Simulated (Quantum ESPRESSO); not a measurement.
**Quantum ESPRESSO run on SiRu (P2_13, 8 atoms in the cell): self-consistent single point**

Method: PBEsol, GBRV 1.5 ultrasoft (PBESOL) pseudopotentials (plane waves; Quantum ESPRESSO).

Input:

```fortran
&control
   calculation = 'scf'
   prefix = 'siru'
   outdir = './work'
   pseudo_dir = './'
   tprnfor = .true.
   tstress = .true.
/
&system
   ibrav = 1
   A = 4.746740000
   nat = 8
   ntyp = 2
   ecutwfc = 40
   ecutrho = 320
   occupations = 'smearing'
   smearing = 'fermi-dirac'
   degauss = 0.000734986
/
&electrons
   conv_thr = 1.0e-11
/
ATOMIC_SPECIES
Si    28.0850  si_pbesol_v1.uspp.F.UPF
Ru   101.0700  ru_pbesol_v1.2.uspp.F.UPF
ATOMIC_POSITIONS crystal
Si    0.162420000    0.337580000    0.662420000
Si    0.337580000    0.662420000    0.162420000
Si    0.662420000    0.162420000    0.337580000
Si    0.837580000    0.837580000    0.837580000
Ru    0.870590000    0.629410000    0.370590000
Ru    0.629410000    0.370590000    0.870590000
Ru    0.370590000    0.870590000    0.629410000
Ru    0.129410000    0.129410000    0.129410000
K_POINTS automatic
5 5 5  0 0 0
```

Log, with long lists cut:

```
     G-vector sticks info
     --------------------
     sticks:   dense  smooth     PW     G-vecs:    dense   smooth      PW
     Sum        2053    1033    293                69815    24837    3887

     bravais-lattice index     =            1
     lattice parameter (alat)  =       8.9700  a.u.
     unit-cell volume          =     721.7436 (a.u.)^3
     number of atoms/cell      =            8
     number of atomic types    =            2
     number of electrons       =        80.00
     number of Kohn-Sham states=           48
     kinetic-energy cutoff     =      40.0000  Ry
     charge density cutoff     =     320.0000  Ry
     scf convergence threshold =      1.0E-11
     mixing beta               =       0.7000
     number of iterations used =            8  plain     mixing
     Exchange-correlation= SLA  PW   PSX  PSC
                           (   1   4  10   8   0   0   0)

     crystal axes: (cart. coord. in units of alat)
               a(1) = (   1.000000   0.000000   0.000000 )
               a(2) = (   0.000000   1.000000   0.000000 )
               a(3) = (   0.000000   0.000000   1.000000 )

     reciprocal axes: (cart. coord. in units 2 pi/alat)
               b(1) = (  1.000000  0.000000  0.000000 )
               b(2) = (  0.000000  1.000000  0.000000 )
               b(3) = (  0.000000  0.000000  1.000000 )

     ./si_pbesol_v1.uspp.F.UPF
     Pseudo is Ultrasoft + core correction, Zval =  4.0
     Using radial grid of  899 points,  6 beta functions with:
     Q(r) pseudized with  8 coefficients,  rinner =    0.900   0.900   0.900
                                                       0.900   0.900

     ./ru_pbesol_v1.2.uspp.F.UPF
     Pseudo is Ultrasoft + core correction, Zval = 16.0
     Using radial grid of  967 points,  6 beta functions with:
     Q(r) pseudized with  8 coefficients,  rinner =    1.300   1.300   1.300
                                                       1.300   1.300

     atomic species   valence    mass     pseudopotential
     Si                4.00    28.08500     Si( 1.00)
     Ru               16.00   101.07000     Ru( 1.00)

     12 Sym. Ops. (no inversion) found ( 9 have fractional translation)

   Cartesian axes

     site n.     atom                  positions (alat units)
         1        Si     tau(   1) = (   0.1624200   0.3375800   0.6624200  )
         2        Si     tau(   2) = (   0.3375800   0.6624200   0.1624200  )
         3        Si     tau(   3) = (   0.6624200   0.1624200   0.3375800  )
         4        Si     tau(   4) = (   0.8375800   0.8375800   0.8375800  )
         5        Ru     tau(   5) = (   0.8705900   0.6294100   0.3705900  )
         6        Ru     tau(   6) = (   0.6294100   0.3705900   0.8705900  )
         7        Ru     tau(   7) = (   0.3705900   0.8705900   0.6294100  )
         8        Ru     tau(   8) = (   0.1294100   0.1294100   0.1294100  )

     number of k points=    11  Fermi-Dirac smearing, width (Ry)=  0.0007
                       cart. coord. in units 2pi/alat
        k(    1) = (   0.0000000   0.0000000   0.0000000), wk =   0.0160000
        k(    2) = (   0.0000000   0.0000000   0.2000000), wk =   0.0960000
        k(    3) = (   0.0000000   0.0000000   0.4000000), wk =   0.0960000
   [... 8 lines left out ...]

     Dense  grid:    69815 G-vectors     FFT dimensions: (  54,  54,  54)

     Smooth grid:    24837 G-vectors     FFT dimensions: (  40,  40,  40)

     Initial potential from superposition of free atoms

     starting charge      75.9973, renormalised to      80.0000

     negative rho (up, down):  2.963E-01 0.000E+00

     Self-consistent Calculation

     iteration #  1     ecut=    40.00 Ry     beta= 0.70
     Davidson diagonalization with overlap
     ethr =  1.00E-02,  avg # of iterations =  2.5

     negative rho (up, down):  2.952E-01 0.000E+00

     total energy              =    -811.42309684 Ry
     estimated scf accuracy    <       7.61736546 Ry

     iteration #  2     ecut=    40.00 Ry     beta= 0.70
     Davidson diagonalization with overlap
     ethr =  9.52E-03,  avg # of iterations =  3.0

     negative rho (up, down):  2.918E-01 0.000E+00

     total energy              =    -811.70988348 Ry
     estimated scf accuracy    <      24.17085265 Ry

     iteration #  3     ecut=    40.00 Ry     beta= 0.70
     Davidson diagonalization with overlap
     ethr =  9.52E-03,  avg # of iterations =  2.0

     negative rho (up, down):  2.893E-01 0.000E+00

     total energy              =    -815.60097957 Ry
     estimated scf accuracy    <       0.03899302 Ry

   [... 7 blocks of this kind left out ...]

     iteration # 11     ecut=    40.00 Ry     beta= 0.70
     Davidson diagonalization with overlap
     ethr =  4.86E-13,  avg # of iterations =  4.8

     negative rho (up, down):  2.934E-01 0.000E+00

     total energy              =    -815.63371392 Ry
     estimated scf accuracy    <          2.0E-11 Ry

     iteration # 12     ecut=    40.00 Ry     beta= 0.70
     Davidson diagonalization with overlap
     ethr =  1.00E-13,  avg # of iterations =  1.9

     negative rho (up, down):  2.934E-01 0.000E+00

     End of self-consistent calculation

          k = 0.0000 0.0000 0.0000 (  3071 PWs)   bands (ev):

   -54.9946 -54.9497 -54.9497 -54.9497 -25.2438 -25.2438 -25.2438 -25.0799
   -25.0596 -25.0596 -25.0596 -24.9142 -24.9142 -24.8566 -24.8566 -24.8566
     5.3012   9.3835   9.3835   9.3835  12.3161  12.3161  12.3161  13.1444
    13.2152  13.2152  13.2152  13.9920  13.9920  13.9920  14.0086  14.0086
    15.2593  15.2593  15.2593  17.1272  17.1272  17.1272  17.3128  17.3128
    18.5865  18.5865  18.5865  20.6721  20.6721  20.6721  21.9773  21.9773

          k = 0.0000 0.0000 0.2000 (  3070 PWs)   bands (ev):

   -54.9913 -54.9588 -54.9487 -54.9450 -25.2657 -25.2495 -25.2080 -25.0935
   -25.0915 -25.0700 -25.0120 -24.9118 -24.9011 -24.8669 -24.8657 -24.8534
     5.5801   8.5717   9.4404   9.9305  11.5120  12.5315  12.7307  12.8351
    12.8681  13.3309  13.8652  13.8762  13.9769  14.0505  14.1808  14.2120
    14.9727  15.3713  15.5838  16.5452  16.7324  17.1579  17.3056  17.5908
    18.1232  18.4054  19.2409  20.3017  20.5578  20.8652  21.3778  22.0131

   [... 9 blocks of this kind left out ...]

     the Fermi energy is    17.7123 ev

!    total energy              =    -815.63371392 Ry
     estimated scf accuracy    <          1.9E-12 Ry
     smearing contrib. (-TS)   =      -0.00000001 Ry
     internal energy E=F+TS    =    -815.63371391 Ry

     The total energy is F=E-TS. E is the sum of the following terms:
     one-electron contribution =    -262.37088622 Ry
     hartree contribution      =     178.64615645 Ry
     xc contribution           =    -120.93014900 Ry
     ewald contribution        =    -610.97883513 Ry

     convergence has been achieved in  12 iterations

     negative rho (up, down):  2.934E-01 0.000E+00

     Forces acting on atoms (cartesian axes, Ry/au):

     atom    1 type  1   force =     0.00144334   -0.00144334    0.00144334
     atom    2 type  1   force =    -0.00144334    0.00144334    0.00144334
     atom    3 type  1   force =     0.00144334    0.00144334   -0.00144334
     atom    4 type  1   force =    -0.00144334   -0.00144334   -0.00144334
     atom    5 type  2   force =     0.00254921   -0.00254921    0.00254921
     atom    6 type  2   force =    -0.00254921    0.00254921    0.00254921
     atom    7 type  2   force =     0.00254921    0.00254921   -0.00254921
     atom    8 type  2   force =    -0.00254921   -0.00254921   -0.00254921

     Total force =     0.010148     Total SCF correction =     0.000000

     negative rho (up, down):  2.934E-01 0.000E+00
          total   stress  (Ry/bohr**3)                   (kbar)     P=      -84.35
  -0.00057338   0.00000000   0.00000000          -84.35        0.00        0.00
   0.00000000  -0.00057338   0.00000000            0.00      -84.35        0.00
   0.00000000   0.00000000  -0.00057338            0.00        0.00      -84.35

   JOB DONE.
```

The run converged in 12 iterations.

The starting cell comes from a database of computed structures (which also holds hypothetical and non-ambient phases and stackings), without a prior relaxation at this level. Its lattice was rescaled by a random factor within 2.5 % of one. Spin polarisation is off. With a pressure of about -8 GPa the cell is away from its equilibrium volume at this level.

Cost on one core of a shared machine: roughly 40 s.
